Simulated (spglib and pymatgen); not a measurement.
Space group P2₁/c (No. 14); a = 5.456 Å, b = 5.804 Å, c = 9.476 Å, α = 90.00°, β = 124.80°, γ = 90.00°

```
atom  site  symmetry       x       y       z
----  ----  --------  ------  ------  ------
Li      2d        -1  0.5000  0.0000  0.5000
Nd      4e         1  0.7322  0.0707  0.2488
Ru      2a        -1  0.0000  0.0000  0.0000
O       4e         1  0.3432  0.8140  0.0484
O       4e         1  0.1451  0.9689  0.2437
O       4e         1  0.2349  0.2882  0.0532
```

Problem. Which reflections appear in the electron diffraction pattern down [111]?

Solution. one of each Friedel pair, out to 0.73 1/Å (kinematic intensities, thin crystal, no double diffraction; above 0.5 % of the strongest):

| hkl | g (1/Å) | d (Å) | I (%) |
|---|---|---|---|
| 0 1 -1 | 0.215 | 4.652 | 15 |
| 1 -1 0 | 0.282 | 3.546 | 18 |
| 1 1 -2 | 0.283 | 3.534 | 18 |
| 2 0 -2 | 0.367 | 2.728 | 100 |
| 2 -1 -1 | 0.424 | 2.357 | 29 |
| 0 2 -2 | 0.430 | 2.326 | 23 |
| 1 -2 1 | 0.467 | 2.143 | 5.5 |
| 1 2 -3 | 0.468 | 2.137 | 4.4 |
| 3 -1 -2 | 0.590 | 1.696 | 5.9 |
| 3 1 -4 | 0.591 | 1.692 | 11 |
| 0 3 -3 | 0.645 | 1.551 | 2.0 |
| 1 -3 2 | 0.670 | 1.493 | 21 |
| 1 3 -4 | 0.671 | 1.490 | 26 |
| 3 -2 -1 | 0.697 | 1.435 | 1.1 |
| 3 2 -5 | 0.699 | 1.430 | 0.8 |
| 4 0 -4 | 0.733 | 1.364 | 30 |

Coordinates from mp-1211080 of the Materials Project (computed, not measured). Analysis: spglib and pymatgen, 0.01 Å.
